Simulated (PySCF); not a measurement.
Gas-phase reaction: SiH2(NH2)2 + 3 Si2H5 → 2 H2SiNH + 5 SiH3

Energies from PySCF, thermal terms from the rigid-rotor harmonic-oscillator model, ideal gas at 1 bar. † marks an energy on the PBE0/def2-TZVP geometry and frequencies; other levels use their own. MP2 and CCSD(T) freeze the core. 6-31G* has spherical d functions here. Open shells (unrestricted): Si2H5 (multiplicity 2), SiH3 (multiplicity 2); the rest are closed-shell singlets. B3LYP is the form with VWN-RPA correlation. No R ln 2 is added for the mirror-image form of SiH2(NH2)2. SiH2(NH2)2, Si2H5, H2SiNH: computed as isolated molecules; such fragments, hydroxides, amides, oligomers or adducts are transient or little studied in the gas. MP2 isn't extrapolated to the basis-set limit; its ΔH°(298 K) is 724.9 kJ in def2-SVP and 754.9 kJ in def2-TZVPP. CCSD(T) isn't extrapolated to the basis-set limit; its ΔH°(298 K) is 722.9 kJ in def2-SVP and 762.1 kJ in def2-TZVPP. The harmonic model lacks anharmonicity and excited electronic states, which grow with temperature; levels with a mode under 35 cm⁻¹ are left out. Internal rotation in SiH2(NH2)2, Si2H5 is treated as a harmonic vibration of one conformer, which makes the entropy rough. Warning, large T1 diagnostic: H2SiNH (CCSD(T)/def2-SVP†).

| level | ΔE electronic, kJ | ΔH°(298 K), kJ | ΔS°(298 K), J/K | ΔG°(2000 K), kJ |
|---|---|---|---|---|
| B3LYP/6-31G* | 780 | 731 | 412 | -29 |
| CCSD(T)/def2-SVP† | 771 | 723 | 411 | -31 |
| CCSD(T)/def2-TZVPP† | 810 | 762 | 411 | 8 |
| M06-2X/def2-TZVP† | 825 | 777 | 411 | 24 |
| MP2/def2-SVP† | 773 | 725 | 411 | -29 |
| r2SCAN/def2-TZVP† | 817 | 769 | 411 | 15 |
| ωB97X-V/def2-TZVP† | 866 | 817 | 411 | 64 |
ΔH° is lowest at CCSD(T)/def2-SVP† and highest at ωB97X-V/def2-TZVP†. No reference value is set beside these.
